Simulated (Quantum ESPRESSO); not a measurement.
Rb₂AlTlBr₆, space group Fm-3m (No. 225):

```
CELL_PARAMETERS angstrom
      0.00000     5.70322     5.70322
      5.70322     0.00000     5.70322
      5.70322     5.70322     0.00000
ATOMIC_POSITIONS crystal
  Rb 0.75000 0.75000 0.75000
  Rb 0.25000 0.25000 0.25000
  Al 0.00000 0.00000 0.00000
  Tl 0.50000 0.50000 0.50000
  Br 0.77817 0.22183 0.22183
  Br 0.22183 0.77817 0.77817
  Br 0.22183 0.77817 0.22183
  Br 0.77817 0.22183 0.77817
  Br 0.22183 0.22183 0.77817
  Br 0.77817 0.77817 0.22183
```
The cell comes from the Materials Project (a computed structure). It is Rb2AlTlBr6 in Fm-3m; whether this form has been observed was not checked. Stability against distortions was not tested.

```
site  Wyckoff letter  site symmetry
----  --------------  -------------
Rb                 c           -43m
Al                 a           m-3m
Tl                 b           m-3m
Br                 e            4mm
```

Cores are frozen. Against all-electron runs on small test molecules, this scheme's |Vzz| missed by −5 % on Br.

Task: Where does symmetry force the field gradient to vanish or to be axial, and what does a PBE PAW density (pw.x of a modified build of Quantum ESPRESSO, JTH datasets) with the all-electron reconstruction of Petrilli and co-workers give?

Result: 
```
site                                by symmetry  Vzz (a.u.)   η_Q
----  -----------------------------------------  ----------  ----
Rb                        vanishes (cubic site)           0     –
Al                        vanishes (cubic site)           0     –
Tl                        vanishes (cubic site)           0     –
Br    axial, η = 0 (an axis of order 3 or more)       2.738  0.00
```
